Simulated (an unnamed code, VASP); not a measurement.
**Cross-check of In8P8CF4 between VASP and the unnamed code**

Wanted: the spread between two codes on one cell, functional and k mesh.

Calculated with the unnamed code; plane waves, with VASP 6.6.1 beside it; single point at PBE with D3(BJ).

The database entry behind the starting cell differs from later determinations by our own check (0.1 to 0.3 % short, probably kX units), so it need not match the best structure at ambient conditions.

## Step 1: Starting point

The cell holds 21 atoms: 8 P, 8 In, 4 F and 1 C. Its edges and angles: a = 8.289 Å, b = 8.289 Å, c = 24.293 Å, α = 90.0°, β = 90.0°, γ = 120.0°. It derives from InP. CF4 (tilted) over a top site of the (1 1 1) slab of InP, cut from the database cell (so at first; earlier steps may have moved the atoms). Vacuum lies along c.

## Step 2: unnamed code: single point, PBE with D3(BJ)

The unnamed code runs on its default PAW (the set named soft_2) files.

With cell and atoms fixed, the geometry can't cause a difference; cores, projectors, grids and the points listed under the comparison can.

input.yaml reads:

```yaml
crystal:
  lattice:
    - [8.2887056891, 0.0, 0.0]
    - [-4.1443528445, 7.1782296912, 0.0]
    - [0.0, 0.0, 24.2930124097]
  atoms:
    - { symbol: P, position: [0.5, 0.0, 0.32231491] }
    - { symbol: P, position: [0.5, 0.5, 0.32231491] }
    - { symbol: P, position: [0.0, 0.0, 0.32231491] }
    - { symbol: P, position: [0.0, 0.5, 0.32231491] }
    - { symbol: P, position: [0.660751917, 0.8357771163, 0.4712530377] }
    - { symbol: P, position: [0.6626755366, 0.327710732, 0.4719035571] }
    - { symbol: P, position: [0.1709142693, 0.8375937173, 0.4713300415] }
    - { symbol: P, position: [0.1637270772, 0.3302636319, 0.4720820051] }
    - { symbol: In, position: [0.16666667, 0.83333333, 0.35713819] }
    - { symbol: In, position: [0.16666667, 0.33333333, 0.35713819] }
    - { symbol: In, position: [0.66666667, 0.83333333, 0.35713819] }
    - { symbol: In, position: [0.66666667, 0.33333333, 0.35713819] }
    - { symbol: In, position: [0.328056318, 0.6627317427, 0.4998192584] }
    - { symbol: In, position: [0.3322301049, 0.1677846758, 0.5029291859] }
    - { symbol: In, position: [0.8317114807, 0.6671787402, 0.4870310177] }
    - { symbol: In, position: [0.8326305496, 0.1664937195, 0.5023625657] }
    - { symbol: F, position: [0.881806286, 0.6827054545, 0.6232390663] }
    - { symbol: F, position: [0.6568173232, 0.4663562246, 0.673136946] }
    - { symbol: F, position: [0.7842881077, 0.7604300431, 0.6971574444] }
    - { symbol: F, position: [0.6050577747, 0.6580695551, 0.6241309278] }
    - { symbol: C, position: [0.7317316623, 0.6417973332, 0.6544734406] }
hamiltonian:
  xc: pbe
  pseudopotentials: { kind: paw }
  dispersion: d3bj
kpoints:
  mp_grid: { grid: [2, 2, 1] }
scf:
  occupations: { method: gaussian, width: 0.05 }
  n_extra_bands: 9
efield:
  axis: 3
  dipole_correction: true
  ramp_width: 0.04
output:
  forces: true
  eigenvalues: true
```

Command:

```
$ dft run input.yaml --threads 8 --pin off --max-ram 18432MiB --backend cpu --events-out ev --progress --plain --runs-dir out
```

Numbers of over 12 decimals in the logs are rounded to 6 here.

The log of the run:

```text
scf.n_extra_bands = 9 over 88 filled bands (N_el = 176.0): the run solves 97 bands
Engine: dft, aarch64-unknown-linux-gnu
Pseudopotentials: kind: paw
Pseudopotential: P, paw, valence charge 5, recommended cutoff 420 eV (normal), P.paw
Pseudopotential: In, paw, valence charge 13, recommended cutoff 420 eV (normal), In.paw
Pseudopotential: F, paw, valence charge 7, recommended cutoff 420 eV (normal), F.paw
Pseudopotential: C, paw, valence charge 4, recommended cutoff 420 eV (normal), C.paw
Functional definition: PBE
  parameter kappa = 0.804
  parameter beta = 0.066725
  exchange = pbe_x(kappa = kappa, mu = beta*pi^2/3)
  correlation = pbe_c(beta = beta)
Crystal: 21 atoms, lattice volume = 1445.391 Å³
Basis set: ecut = 420 eV, 28179 PW (Γ), exchange–correlation on 120×120×360 points (8 copies of the dense FFT grid, shifted against one another)
Bands: 97, of which v1, the nominal top of the filled ones, is band 88 counted from 1 (87 counted from 0)
Symmetry: 1 space group operations
Space group: P1 (ITA 1), of the structure as read, at distance tolerance 1.1e-4 Å
k-points: 4
Non-local potential: P, projectors of the file, l = 0: 2, l = 1: 2, l = 2: 2
Non-local potential: In, projectors of the file, l = 0: 2, l = 1: 2, l = 2: 2, l = 3: 2
Non-local potential: F, projectors of the file, l = 0: 2, l = 1: 2, l = 2: 1
Non-local potential: C, projectors of the file, l = 0: 2, l = 1: 2, l = 2: 1
PAW form: soft (Blöchl's): semilocal exchange-correlation on the pseudo side does not see the compensation charge
PAW one-centre angular grid: P, 110 points (default); XC on 64 Gauss nodes
PAW one-centre angular grid: In, 590 points (default); XC on 64 Gauss nodes
PAW one-centre angular grid: F, 110 points (default); XC on 64 Gauss nodes
PAW one-centre angular grid: C, 110 points (default); XC on 64 Gauss nodes
Initial density: superposition of atomic densities (neutral atoms: chi_scale 0, normalization atom), corrected by the library's trained network
Initial wavefunctions: pseudopotential atomic-orbital guess
Functional: x = pbe(κ = 0.804, μ = 0.219515), c = pbe(β = 0.066725)
SCF iter   1: F=—  HF=-54311.520573 eV  |F-HF|=—  |Δ(HF+E_count)|=         —  Δρ=2.85e-3  dr2=1.58e0  ethr=1.77e-3  p=0.418 e·Å  D=5.24e-2 V/Å  ΔV_dip=-1.27 eV  dr2_dipole=6.46e-1  V_vac-E_F(+/−)=4.25/5.53 eV  ⟨swp⟩=8.8  Hψ=1934  notcnv=0
efield: sawtooth ramp at fractional position 0.9897 (placed from the atoms, in the widest stretch of the axis that holds none; the zero of the levels goes with the place), width 0.0400; the density the first Hamiltonian is built on has a dipole p = 0.418 e·Å; the dipole correction subtracts the counter field D = 5.24e-2 V/Å, which shifts the + side's vacuum level by -1.27 eV against the − side's; the planar-averaged density in the ramp window peaks in size at 3.4e-5 e/Å³
preconditioner: auto → Resta (q_TF=auto, 1.921 Å⁻¹)  ε∞=2.2  [insulator: Δε(μ)=0.278 eV  Ē_g=11.600 eV  σ=0.050 eV  W_gap=1.00  n_scr=188 (ndim 8)  ℏωp=12.7 eV  f_vac=0.621  D(μ)=0.01/eV (n_scr^D=0)  ε∞_Penn≈2.2  vacuum switching on, ρ_ref=9.8e-3 e/Å³]
SCF iter   2: F=—  HF=-54313.673673 eV  |F-HF|=—  |Δ(HF+E_count)|=    2.15e0  Δρ=1.64e-2  dr2=6.59e1  ethr=8.98e-4  p=1.263 e·Å  D=1.58e-1 V/Å  ΔV_dip=-3.84 eV  dr2_dipole=2.11e1  V_vac-E_F(+/−)=2.60/6.44 eV  ⟨swp⟩=5.0  Hψ=946  notcnv=0  defer=10  recentre
preconditioner: auto → LDOS  [metal: Δε(μ)=0.006 eV  Ē_g=11.500 eV  σ=0.050 eV  W_gap=0.06  n_scr=188 (ndim 8)  ℏωp=12.7 eV  f_vac=0.621  D(μ)=32.36/eV (n_scr^D=212)  β→1.0]
SCF iter   3: F=—  HF=-54311.447770 eV  |F-HF|=—  |Δ(HF+E_count)|=    2.23e0  Δρ=2.24e-3  dr2=1.04e0  ethr=8.98e-4  p=0.501 e·Å  D=6.27e-2 V/Å  ΔV_dip=-1.52 eV  dr2_dipole=4.23e-1  V_vac-E_F(+/−)=4.03/5.55 eV  ⟨swp⟩=4.0  Hψ=588  notcnv=0  defer=1
SCF iter   4: F=—  HF=-54311.358945 eV  |F-HF|=—  |Δ(HF+E_count)|=   8.88e-2  Δρ=1.72e-3  dr2=3.18e-1  ethr=5.93e-4  p=0.615 e·Å  D=7.69e-2 V/Å  ΔV_dip=-1.87 eV  dr2_dipole=1.29e-1  V_vac-E_F(+/−)=3.72/5.59 eV  ⟨swp⟩=2.0  Hψ=486  notcnv=0  defer=10
SCF iter   5: F=—  HF=-54311.375802 eV  |F-HF|=—  |Δ(HF+E_count)|=   1.69e-2  Δρ=3.48e-3  dr2=2.67e0  ethr=1.81e-4  p=0.851 e·Å  D=1.06e-1 V/Å  ΔV_dip=-2.59 eV  dr2_dipole=6.66e-1  V_vac-E_F(+/−)=3.07/5.66 eV  ⟨swp⟩=3.2  Hψ=497  notcnv=0  defer=10  recentre
SCF iter   6: F=—  HF=-54311.343763 eV  |F-HF|=—  |Δ(HF+E_count)|=   3.20e-2  Δρ=1.79e-3  dr2=4.77e-1  ethr=1.81e-4  p=0.768 e·Å  D=9.61e-2 V/Å  ΔV_dip=-2.34 eV  dr2_dipole=1.51e-1  V_vac-E_F(+/−)=3.28/5.62 eV  ⟨swp⟩=3.0  Hψ=549  notcnv=0  defer=10
SCF iter   7: F=—  HF=-54311.313568 eV  |F-HF|=—  |Δ(HF+E_count)|=   3.02e-2  Δρ=1.54e-3  dr2=5.10e-1  ethr=1.81e-4  p=0.948 e·Å  D=1.19e-1 V/Å  ΔV_dip=-2.88 eV  dr2_dipole=1.44e-1  V_vac-E_F(+/−)=2.76/5.64 eV  ⟨swp⟩=3.2  Hψ=494  notcnv=0  defer=10
SCF iter   8: F=—  HF=-54311.302287 eV  |F-HF|=—  |Δ(HF+E_count)|=   1.13e-2  Δρ=7.78e-4  dr2=5.73e-2  ethr=1.81e-4  p=0.926 e·Å  D=1.16e-1 V/Å  ΔV_dip=-2.82 eV  dr2_dipole=1.42e-2  V_vac-E_F(+/−)=2.81/5.63 eV  ⟨swp⟩=2.0  Hψ=476  notcnv=0  defer=10
SCF iter   9: F=—  HF=-54311.299286 eV  |F-HF|=—  |Δ(HF+E_count)|=   3.00e-3  Δρ=2.37e-4  dr2=1.13e-3  ethr=3.25e-5  p=0.915 e·Å  D=1.15e-1 V/Å  ΔV_dip=-2.78 eV  dr2_dipole=2.54e-5  V_vac-E_F(+/−)=2.83/5.62 eV  ⟨swp⟩=2.0  Hψ=687  notcnv=0  defer=10
SCF iter  10: F=—  HF=-54311.299248 eV  |F-HF|=—  |Δ(HF+E_count)|=   3.76e-5  Δρ=1.70e-4  dr2=4.60e-3  ethr=6.42e-7  p=0.920 e·Å  D=1.15e-1 V/Å  ΔV_dip=-2.80 eV  dr2_dipole=1.12e-3  V_vac-E_F(+/−)=2.82/5.61 eV  ⟨swp⟩=2.0  Hψ=697  notcnv=0  defer=10
SCF iter  11: F=—  HF=-54311.299121 eV  |F-HF|=—  |Δ(HF+E_count)|=   1.28e-4  Δρ=7.92e-5  dr2=8.38e-4  ethr=6.42e-7  p=0.919 e·Å  D=1.15e-1 V/Å  ΔV_dip=-2.79 eV  dr2_dipole=1.92e-4  V_vac-E_F(+/−)=2.82/5.61 eV  ⟨swp⟩=1.0  Hψ=378  notcnv=0  defer=10
SCF iter  12: F=—  HF=-54311.299097 eV  |F-HF|=—  |Δ(HF+E_count)|=   2.40e-5  Δρ=4.41e-5  dr2=1.50e-4  ethr=4.76e-7  p=0.917 e·Å  D=1.15e-1 V/Å  ΔV_dip=-2.79 eV  dr2_dipole=3.23e-5  V_vac-E_F(+/−)=2.82/5.61 eV  ⟨swp⟩=1.0  Hψ=378  notcnv=0  defer=10
SCF iter  13: F=—  HF=-54311.299092 eV  |F-HF|=—  |Δ(HF+E_count)|=   4.71e-6  Δρ=2.04e-5  dr2=1.62e-5  ethr=8.53e-8  p=0.918 e·Å  D=1.15e-1 V/Å  ΔV_dip=-2.79 eV  dr2_dipole=3.22e-8  V_vac-E_F(+/−)=2.82/5.61 eV  ⟨swp⟩=2.0  Hψ=648  notcnv=0  defer=10
SCF iter  14: F=—  HF=-54311.299343 eV  |F-HF|=—  |Δ(HF+E_count)|=   2.51e-4  Δρ=1.24e-5  dr2=7.10e-6  ethr=9.19e-9  p=0.918 e·Å  D=1.15e-1 V/Å  ΔV_dip=-2.79 eV  dr2_dipole=3.00e-9  V_vac-E_F(+/−)=2.82/5.61 eV  ⟨swp⟩=2.0  Hψ=687  notcnv=0  defer=10
SCF iter  15: F=—  HF=-54311.299343 eV  |F-HF|=—  |Δ(HF+E_count)|=   5.02e-7  Δρ=6.64e-6  dr2=2.26e-6  ethr=4.04e-9  p=0.918 e·Å  D=1.15e-1 V/Å  ΔV_dip=-2.79 eV  dr2_dipole=2.90e-8  V_vac-E_F(+/−)=2.82/5.61 eV  ⟨swp⟩=2.0  Hψ=548  notcnv=0  defer=10
SCF iter  16: F=—  HF=-54311.299343 eV  |F-HF|=—  |Δ(HF+E_count)|=   1.20e-8  Δρ=4.96e-6  dr2=6.69e-7  ethr=1.29e-9  p=0.918 e·Å  D=1.15e-1 V/Å  ΔV_dip=-2.79 eV  dr2_dipole=4.97e-9  V_vac-E_F(+/−)=2.82/5.61 eV  ⟨swp⟩=2.0  Hψ=557  notcnv=0  defer=10
SCF iter  17: F=—  HF=-54311.299343 eV  |F-HF|=—  |Δ(HF+E_count)|=   3.07e-8  Δρ=2.50e-6  dr2=1.57e-7  ethr=3.80e-10  p=0.918 e·Å  D=1.15e-1 V/Å  ΔV_dip=-2.79 eV  dr2_dipole=4.06e-10  V_vac-E_F(+/−)=2.82/5.61 eV  ⟨swp⟩=2.0  Hψ=731  notcnv=0  defer=10
SCF iter  18: F=-54311.299343 eV  HF=-54311.299343 eV  |F-HF|=4.74e-8  |Δ(HF+E_count)|=   7.37e-9  Δρ=1.17e-6  dr2=3.79e-8  ethr=5.68e-11  p=0.918 e·Å  D=1.15e-1 V/Å  ΔV_dip=-2.79 eV  dr2_dipole=3.33e-10  V_vac-E_F(+/−)=2.82/5.61 eV  ⟨swp⟩=18.5  Hψ=2006  notcnv=0
SCF 1 converged in 18 iterations: F = -54311.299343 eV  dr2 = 3.79e-8
  greatest PAW one-centre occupation: 0.982 electrons in one spin orbital (limit 2), on the In atom at site 14 (counted from 0), in its partial waves of l = 2
SCF converged after 18 iterations
Free energy (F): -54311.299343 eV
Harris-Foulkes:  -54311.299343 eV  (|F-HF|=4.74e-8)
Internal energy: -54311.279170 eV  (E = F + TS)
E sigma→0 (E₀):  -54311.289256 eV
Entropy (-TS):   -0.020173 eV (-0.961 meV/atom)
Fermi energy:    -0.342165 eV
Dipole field:    D = 0.114920 V/Å  (p = 0.917948 e·Å, saw-weighted, corrected)
Work function:   Φ+ = 2.8217 eV   Φ− = 5.6134 eV
Levels:          The Fermi level and band energies are counted from a zero that moves with the ramp; work functions are not
--- Per-component energies (eV) ---
  E_band       = -2034.977685
  E_kinetic    = 3402.971204
  E_local      = -89458.383051  (includes V_loc(G=0)·N_el)
  E_nonlocal   = 3527.652936
  E_hartree    = 42478.526103
  E_xc         = -2568.783578
  E_vxc        = -1731.750851  (∫ρ·V_xc dr)
  E_paw        = -38694.074705  (= ΣΔE_a)
  E_vpaw       = -2756.150882  (= ΣTr[D̂ρ^β])
  E_aug_tail   = 0.008454  (compensation charges beyond the density's cutoff)
  E_efield     = 0.052745  (sawtooth field / dipole correction)
  E_vefield    = 23.622716  (∫n·V_field dr)
  E_ewald      = 27004.226969
  E_disp       = -3.476247  (pairwise vdW)
  E_smearing   = -0.020173  (= −TS)
  E_closure    = 0.000000  (closes the sum)
  Σ components = -54311.299343   (vs F -54311.299343, Δ=0.00e0)
--- Forces (eV/Å), atoms counted from 1 ---
  atom   1  P     -0.00547417     0.00117596     0.37017118
  atom   2  P      0.00488294     0.00887792     0.45572909
  atom   3  P     -0.00373132    -0.01618465     0.45372747
  atom   4  P     -0.01181804     0.00984856     0.45614481
  atom   5  P     -0.00123853     0.02696373     0.03155663
  atom   6  P      0.00701175    -0.03300420     0.01724759
  atom   7  P      0.01755456     0.01351188     0.02286582
  atom   8  P      0.01061783    -0.01137085     0.02922865
  atom   9  In     0.11390609     0.07776133    -0.43963906
  atom  10  In     0.00281626    -0.01423534    -0.39081066
  atom  11  In    -0.11092820     0.07671257    -0.43542966
  atom  12  In    -0.00031820    -0.14589123    -0.41295021
  atom  13  In     0.01684090    -0.00350497    -0.08203729
  atom  14  In    -0.02145965     0.02300269    -0.03349079
  atom  15  In    -0.01546261    -0.00049207    -0.03600889
  atom  16  In    -0.00394762     0.00245620    -0.05074373
  atom  17  F     -0.31674066    -0.07751244     0.21960803
  atom  18  F     -0.01717956     0.35644589    -0.11388346
  atom  19  F      0.01799260    -0.24804035    -0.28235226
  atom  20  F      0.33158568    -0.02497148     0.21009993
  atom  21  C     -0.01491439    -0.02154701     0.01100976
  max |Σ_I F_I| component: 4.29e-5 eV/Å
--- Band table (eV) ---
  k-point 0: bands = [... 84 lower, -1.4220, -1.2324, -0.3672, -0.3667, -0.3354, -0.1478, -0.0994, 0.2514, ... 5 higher]
  k-point 1: bands = [... 84 lower, -1.0841, -1.0454, -0.9269, -0.8591, -0.2858, -0.0626, 0.0456, 0.6457, ... 5 higher]
  k-point 2: bands = [... 84 lower, -1.0825, -1.0470, -0.9254, -0.8648, -0.2472, -0.1456, 0.1005, 0.6543, ... 5 higher]
  k-point 3: bands = [... 84 lower, -1.0825, -1.0472, -0.9217, -0.8606, -0.2289, -0.1622, 0.1025, 0.6566, ... 5 higher]
```

Wall time 8.7 s (8 threads of Arm Neoverse V1, shared host); peak memory 3.4 GiB; 66 s of CPU time.

In the SCF lines HF is the Harris–Foulkes energy and dr2 the Hartree energy of the density residual, in eV; the loop may stop once dr2 is under the threshold and the program's other checks hold. Hψ counts applications of the Hamiltonian.

[end of part 1 of 2]

[Lines on the potential files, build, host, timing and source positions are cut from VASP's logs without a mark.]

[Logs are printed without paths, hosts, clocks, repeated set-up lines and the standing remarks that a program may print on its own settings, such as how far it seeks lower states.]

[Hosts, paths, dates, database ids (printed as entryN), source tags and the programs' standing remarks are cut or masked in the printed files.]
